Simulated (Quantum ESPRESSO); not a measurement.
# Projected density of states of magnetic MnZn3, part 2 of 2

Wanted: the exchange-split electronic structure of MnZn3.

Quantum ESPRESSO 7.5; PBE; plane waves with GBRV 1.5 PBE potentials, no spin-orbit coupling.

So far: Starting point; Ground-state run.

**3. Post-processing**

Level of this step: PBE; plane waves with GBRV 1.5 PBE potentials, no spin-orbit coupling, projections on orthogonalised atomic orbitals (Quantum ESPRESSO).

Input file projwfc.in:

```
&PROJWFC
  prefix = 'pwscf'
  outdir = './tmp'
  filpdos = 'pdos'
  ngauss = 0
  degauss = 0.01
  DeltaE = 0.05
  Emin = 5.4
  Emax = 19.4
/
```

Run with:

```sh
> OMP_NUM_THREADS=1 mpirun -n 4 projwfc.x -nk 4 -in projwfc.in > projwfc.out
```

What it wrote:

```text
[banner, memory and clock lines left out]
Program PROJWFC v.7.5 starts

     [... lines left out ...]
     IMPORTANT: XC functional enforced from input :
     Exchange-correlation= PBE
                           (   1   4   3   4   0   0   0)
     Any further DFT definition will be discarded
     Please, verify this is what you really want

     G-vector sticks info

     Check: negative core charge=   -0.000030

     Gaussian broadening (read from input): ngauss,degauss=   0    0.010000

     Calling projwave ....

  Problem Sizes
  natomwfc =          104
  nbnd     =           95
  nkstot   =           90
  npwx     =         3348
  nkb      =          144

     Atomic states used for projection
     (read from pseudopotential files):

     state #   1: atom   1 (Mn1), wfc  1 (l=0 m= 1)
     state #   2: atom   1 (Mn1), wfc  2 (l=1 m= 1)
     state #   3: atom   1 (Mn1), wfc  2 (l=1 m= 2)
     state #   4: atom   1 (Mn1), wfc  2 (l=1 m= 3)
     state #   5: atom   1 (Mn1), wfc  3 (l=0 m= 1)
     state #   6: atom   1 (Mn1), wfc  4 (l=2 m= 1)
     state #   7: atom   1 (Mn1), wfc  4 (l=2 m= 2)
     state #   8: atom   1 (Mn1), wfc  4 (l=2 m= 3)
     state #   9: atom   1 (Mn1), wfc  4 (l=2 m= 4)
     state #  10: atom   1 (Mn1), wfc  4 (l=2 m= 5)
     state #  11: atom   1 (Mn1), wfc  5 (l=1 m= 1)
     state #  12: atom   1 (Mn1), wfc  5 (l=1 m= 2)
     state #  13: atom   1 (Mn1), wfc  5 (l=1 m= 3)
     state #  14: atom   2 (Mn2), wfc  1 (l=0 m= 1)
     state #  15: atom   2 (Mn2), wfc  2 (l=1 m= 1)
     state #  16: atom   2 (Mn2), wfc  2 (l=1 m= 2)
     state #  17: atom   2 (Mn2), wfc  2 (l=1 m= 3)
     state #  18: atom   2 (Mn2), wfc  3 (l=0 m= 1)
     state #  19: atom   2 (Mn2), wfc  4 (l=2 m= 1)
     state #  20: atom   2 (Mn2), wfc  4 (l=2 m= 2)
     state #  21: atom   2 (Mn2), wfc  4 (l=2 m= 3)
     state #  22: atom   2 (Mn2), wfc  4 (l=2 m= 4)
     state #  23: atom   2 (Mn2), wfc  4 (l=2 m= 5)
     state #  24: atom   2 (Mn2), wfc  5 (l=1 m= 1)
     state #  25: atom   2 (Mn2), wfc  5 (l=1 m= 2)
     state #  26: atom   2 (Mn2), wfc  5 (l=1 m= 3)
     state #  27: atom   3 (Zn ), wfc  1 (l=0 m= 1)
     state #  28: atom   3 (Zn ), wfc  2 (l=1 m= 1)
     state #  29: atom   3 (Zn ), wfc  2 (l=1 m= 2)
     state #  30: atom   3 (Zn ), wfc  2 (l=1 m= 3)
     state #  31: atom   3 (Zn ), wfc  3 (l=2 m= 1)
     state #  32: atom   3 (Zn ), wfc  3 (l=2 m= 2)
     state #  33: atom   3 (Zn ), wfc  3 (l=2 m= 3)
     state #  34: atom   3 (Zn ), wfc  3 (l=2 m= 4)
     state #  35: atom   3 (Zn ), wfc  3 (l=2 m= 5)
     state #  36: atom   3 (Zn ), wfc  4 (l=0 m= 1)
     state #  37: atom   3 (Zn ), wfc  5 (l=1 m= 1)
     state #  38: atom   3 (Zn ), wfc  5 (l=1 m= 2)
     state #  39: atom   3 (Zn ), wfc  5 (l=1 m= 3)
     state #  40: atom   4 (Zn ), wfc  1 (l=0 m= 1)
     state #  41: atom   4 (Zn ), wfc  2 (l=1 m= 1)
     state #  42: atom   4 (Zn ), wfc  2 (l=1 m= 2)
     state #  43: atom   4 (Zn ), wfc  2 (l=1 m= 3)
     state #  44: atom   4 (Zn ), wfc  3 (l=2 m= 1)
     state #  45: atom   4 (Zn ), wfc  3 (l=2 m= 2)
     state #  46: atom   4 (Zn ), wfc  3 (l=2 m= 3)
     state #  47: atom   4 (Zn ), wfc  3 (l=2 m= 4)
     state #  48: atom   4 (Zn ), wfc  3 (l=2 m= 5)
     state #  49: atom   4 (Zn ), wfc  4 (l=0 m= 1)
     state #  50: atom   4 (Zn ), wfc  5 (l=1 m= 1)
[...]
state #  89: atom   7 (Zn ), wfc  5 (l=1 m= 1)
     state #  90: atom   7 (Zn ), wfc  5 (l=1 m= 2)
     state #  91: atom   7 (Zn ), wfc  5 (l=1 m= 3)
     state #  92: atom   8 (Zn ), wfc  1 (l=0 m= 1)
     state #  93: atom   8 (Zn ), wfc  2 (l=1 m= 1)
     state #  94: atom   8 (Zn ), wfc  2 (l=1 m= 2)
     state #  95: atom   8 (Zn ), wfc  2 (l=1 m= 3)
     state #  96: atom   8 (Zn ), wfc  3 (l=2 m= 1)
     state #  97: atom   8 (Zn ), wfc  3 (l=2 m= 2)
     state #  98: atom   8 (Zn ), wfc  3 (l=2 m= 3)
     state #  99: atom   8 (Zn ), wfc  3 (l=2 m= 4)
     state # 100: atom   8 (Zn ), wfc  3 (l=2 m= 5)
     state # 101: atom   8 (Zn ), wfc  4 (l=0 m= 1)
     state # 102: atom   8 (Zn ), wfc  5 (l=1 m= 1)
     state # 103: atom   8 (Zn ), wfc  5 (l=1 m= 2)
     state # 104: atom   8 (Zn ), wfc  5 (l=1 m= 3)

 [... projections of the bands left out ...]

Lowdin Charges:

     Atom #   1: total charge =  15.2078, s =  2.2488, p =  7.2303, d =  5.7287,
                 spin up      =   9.3208, s =  1.1411,
                 spin up      =   9.3208, p =  3.6590, pz=  1.2174, px=  1.2242, py=  1.2174,
                 spin up      =   9.3208, d =  4.5208, dz2=  0.9270, dxz=  0.8789, dyz=  0.8953, dx2-y2=  0.9408, dxy=  0.8789,
                 spin down    =   5.8870, s =  1.1078,
                 spin down    =   5.8870, p =  3.5713, pz=  1.1892, px=  1.1930, py=  1.1892,
                 spin down    =   5.8870, d =  1.2079, dz2=  0.1246, dxz=  0.2590, dyz=  0.3996, dx2-y2=  0.1657, dxy=  0.2590,
                 polarization =   3.4339, s =  0.0333, p =  0.0876, d =  3.3129,
     Atom #   2: total charge =  15.2078, s =  2.2488, p =  7.2303, d =  5.7287,
                 spin up      =   5.8869, s =  1.1078,
                 spin up      =   5.8869, p =  3.5713, pz=  1.1892, px=  1.1930, py=  1.1892,
                 spin up      =   5.8869, d =  1.2079, dz2=  0.1246, dxz=  0.2590, dyz=  0.3996, dx2-y2=  0.1657, dxy=  0.2590,
                 spin down    =   9.3208, s =  1.1411,
                 spin down    =   9.3208, p =  3.6590, pz=  1.2174, px=  1.2242, py=  1.2174,
                 spin down    =   9.3208, d =  4.5208, dz2=  0.9270, dxz=  0.8789, dyz=  0.8953, dx2-y2=  0.9408, dxy=  0.8789,
                 polarization =  -3.4339, s = -0.0333, p = -0.0876, d = -3.3129,
     Atom #   3: total charge =  19.9337, s =  2.5894, p =  7.4096, d =  9.9346,
                 spin up      =   9.9668, s =  1.2947,
                 spin up      =   9.9668, p =  3.7048, pz=  1.2398, px=  1.2253, py=  1.2398,
                 spin up      =   9.9668, d =  4.9673, dz2=  0.9954, dxz=  0.9936, dyz=  0.9898, dx2-y2=  0.9948, dxy=  0.9936,
                 spin down    =   9.9668, s =  1.2947,
                 spin down    =   9.9668, p =  3.7048, pz=  1.2398, px=  1.2253, py=  1.2398,
                 spin down    =   9.9668, d =  4.9673, dz2=  0.9954, dxz=  0.9936, dyz=  0.9898, dx2-y2=  0.9948, dxy=  0.9936,
                 polarization =  -0.0000, s =  0.0000, p = -0.0000, d = -0.0000,
     Atom #   4: total charge =  19.9337, s =  2.5894, p =  7.4096, d =  9.9346,
                 spin up      =   9.9668, s =  1.2947,
                 spin up      =   9.9668, p =  3.7048, pz=  1.2398, px=  1.2253, py=  1.2398,
                 spin up      =   9.9668, d =  4.9673, dz2=  0.9954, dxz=  0.9936, dyz=  0.9898, dx2-y2=  0.9948, dxy=  0.9936,
                 spin down    =   9.9668, s =  1.2947,
                 spin down    =   9.9668, p =  3.7048, pz=  1.2398, px=  1.2253, py=  1.2398,
                 spin down    =   9.9668, d =  4.9673, dz2=  0.9954, dxz=  0.9936, dyz=  0.9898, dx2-y2=  0.9948, dxy=  0.9936,
                 polarization =  -0.0000, s =  0.0000, p = -0.0000, d = -0.0000,
     Atom #   5: total charge =  19.9148, s =  2.5832, p =  7.3965, d =  9.9350,
                 spin up      =   9.9574, s =  1.2916,
                 spin up      =   9.9574, p =  3.6983, pz=  1.2372, px=  1.2337, py=  1.2273,
                 spin up      =   9.9574, d =  4.9675, dz2=  0.9956, dxz=  0.9892, dyz=  0.9940, dx2-y2=  0.9948, dxy=  0.9938,
                 spin down    =   9.9574, s =  1.2916,
                 spin down    =   9.9574, p =  3.6983, pz=  1.2372, px=  1.2337, py=  1.2273,
                 spin down    =   9.9574, d =  4.9675, dz2=  0.9956, dxz=  0.9892, dyz=  0.9940, dx2-y2=  0.9948, dxy=  0.9938,
                 polarization =  -0.0000, s = -0.0000, p = -0.0000, d = -0.0000,
     Atom #   6: total charge =  19.9148, s =  2.5832, p =  7.3965, d =  9.9350,
                 spin up      =   9.9574, s =  1.2916,
                 spin up      =   9.9574, p =  3.6983, pz=  1.2372, px=  1.2337, py=  1.2273,
                 spin up      =   9.9574, d =  4.9675, dz2=  0.9956, dxz=  0.9892, dyz=  0.9940, dx2-y2=  0.9948, dxy=  0.9938,
                 spin down    =   9.9574, s =  1.2916,
                 spin down    =   9.9574, p =  3.6983, pz=  1.2372, px=  1.2337, py=  1.2273,
                 spin down    =   9.9574, d =  4.9675, dz2=  0.9956, dxz=  0.9892, dyz=  0.9940, dx2-y2=  0.9948, dxy=  0.9938,
                 polarization =  -0.0000, s = -0.0000, p = -0.0000, d = -0.0000,
     Atom #   7: total charge =  19.9148, s =  2.5832, p =  7.3965, d =  9.9350,
                 spin up      =   9.9574, s =  1.2916,
                 spin up      =   9.9574, p =  3.6983, pz=  1.2273, px=  1.2337, py=  1.2372,
                 spin up      =   9.9574, d =  4.9675, dz2=  0.9943, dxz=  0.9938, dyz=  0.9940, dx2-y2=  0.9962, dxy=  0.9892,
                 spin down    =   9.9574, s =  1.2916,
                 spin down    =   9.9574, p =  3.6983, pz=  1.2273, px=  1.2337, py=  1.2372,
                 spin down    =   9.9574, d =  4.9675, dz2=  0.9943, dxz=  0.9938, dyz=  0.9940, dx2-y2=  0.9962, dxy=  0.9892,
                 polarization =  -0.0000, s = -0.0000, p = -0.0000, d = -0.0000,
     Atom #   8:
```

It took 5.2 s on 4 MPI ranks of Intel Xeon 6975P-C (Granite Rapids), shared host; peak memory 0.45 GiB.

The density of states has structure finer than the step of the table below, so its rows give means over 0.5 eV, whole bins alone (the curve runs from -9.00 to 5.05 eV). Peaks (eV: height): up -7.05: 30.9, -2.25: 5.76; down -7.05: 30.9, -2.25: 5.76; Mn1 d up -2.25: 4.19; Mn1 d down -0.05: 0.983, 0.50: 1.8, 1.40: 2.42, 2.85: 0.677; Mn2 d up -0.05: 0.983, 0.50: 1.8, 1.40: 2.42, 2.85: 0.677.

Gaussian broadening of 0.136 eV on the SCF mesh. Density of states against energy, zero at the Fermi level; means over each step; values in states/eV/cell:

```
energy (eV)     up   down  Mn1 d up  Mn1 d down  Mn2 d up  Mn2 d down  Zn3 p up = Zn3 p down
       -8.5  0.845  0.845   0.00125      7.8e-4    7.8e-4     0.00125                 0.0478
       -8.0   8.90   8.90    0.0409      0.0220    0.0220      0.0409                 0.0712
       -7.5   22.9   22.9    0.0821      0.0409    0.0409      0.0821                 0.0856
       -7.0   25.0   25.0    0.0539      0.0266    0.0266      0.0539                 0.0395
       -6.5   4.62   4.62    0.0175     0.00808   0.00808      0.0175                 0.0470
       -6.0  0.813  0.813    0.0283      0.0119    0.0119      0.0283                 0.0515
       -5.5  0.742  0.742    0.0321      0.0117    0.0117      0.0321                 0.0537
       -5.0  0.914  0.914    0.0448      0.0134    0.0134      0.0448                 0.0664
       -4.5  0.833  0.833    0.0713      0.0183    0.0183      0.0713                 0.0613
       -4.0   1.09   1.09     0.124      0.0188    0.0188       0.124                 0.0647
       -3.5   1.56   1.56     0.338      0.0357    0.0357       0.338                 0.0756
       -3.0   2.05   2.05     0.915      0.0573    0.0573       0.915                 0.0758
       -2.5   4.24   4.24      2.93      0.0923    0.0923        2.93                  0.113
       -2.0   3.62   3.62      2.51       0.162     0.162        2.51                 0.0943
       -1.5   1.99   1.99     0.884       0.276     0.276       0.884                 0.0688
       -1.0   2.31   2.31     0.597       0.510     0.510       0.597                  0.117
       -0.5   1.87   1.87     0.278       0.667     0.667       0.278                  0.109
        0.0   1.74   1.74     0.159       0.836     0.836       0.159                 0.0962
        0.5   2.28   2.28     0.182        1.34      1.34       0.182                 0.0809
        1.0   2.41   2.41     0.124        1.51      1.51       0.124                 0.0708
        1.5   3.03   3.03     0.130        1.80      1.80       0.130                 0.0735
        2.0   1.53   1.53    0.0918       0.496     0.496      0.0918                 0.0635
        2.5   1.44   1.44    0.0549       0.403     0.403      0.0549                 0.0635
        3.0   1.36   1.36    0.0261       0.426     0.426      0.0261                 0.0558
        3.5   1.76   1.76    0.0405       0.272     0.272      0.0405                 0.0945
        4.0   1.47   1.47    0.0334       0.157     0.157      0.0334                 0.0760
        4.5   1.47   1.47    0.0215       0.130     0.130      0.0215                 0.0800
```

**4. Results**

| Item | Value |
| --- | --- |
| state | antiferromagnetic |
| largest moment in a sphere | 3.17 μB |

Distinct peaks of the density of states (up) stand at -7.05 and -2.25 eV; the one at -7.05 eV is strongest. These are Kohn–Sham states without spin–orbit coupling, on the mesh of the self-consistent run. The moments are opposed on like sites, so the totals of the two spins are equal and the projections on single atoms show the splitting.

[Logs and program files are shortened in this print: banners, set-up blocks, solver, clock and traceback lines can be left out without a mark of their own.]

[Logs are printed without paths, hosts, clocks, repeated set-up lines and the standing remarks that a program may print on its own settings, such as how far it seeks lower states.]

[Hosts, paths, dates, database ids (printed as entryN), source tags and the programs' standing remarks are cut or masked in the printed files.]

[Where a cell is said to come from a database of computed structures, the database is the Materials Project.]
